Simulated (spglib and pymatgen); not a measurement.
**Ca$_{2}$Eu$_{2}$In$_{3}$Ge$_{4}$ structure problem**

Ca2Eu2In3Ge4: monoclinic, a = 16.7044 Å, b = 4.7058 Å, c = 7.4171 Å, α = 90.00°, β = 107.06°, γ = 90.00°.

Give the spacings of the planes (3 -2 0) and (123) and the angle between them.

d(3 -2 0) = 2.152 Å, d(123) = 1.624 Å, angle between normals 120.6°; both lie in the zone [-6 -9 8].

Compute d for (1 -1 1) and (1 1 -1) and their interplanar angle.

d(1 -1 1) = 3.672 Å, d(1 1 -1) = 3.959 Å, angle between normals 152.7°; both lie in the zone [011].

Compute d for (3 -1 3) and (3 -2 1) and their interplanar angle.

d(3 -1 3) = 1.808 Å, d(3 -2 1) = 1.995 Å, angle between normals 38.7°; both lie in the zone [5 6 -3].

Coordinates from mp-1227823 of the Materials Project (computed, not measured). Worked out with spglib and pymatgen to 0.01 Å.
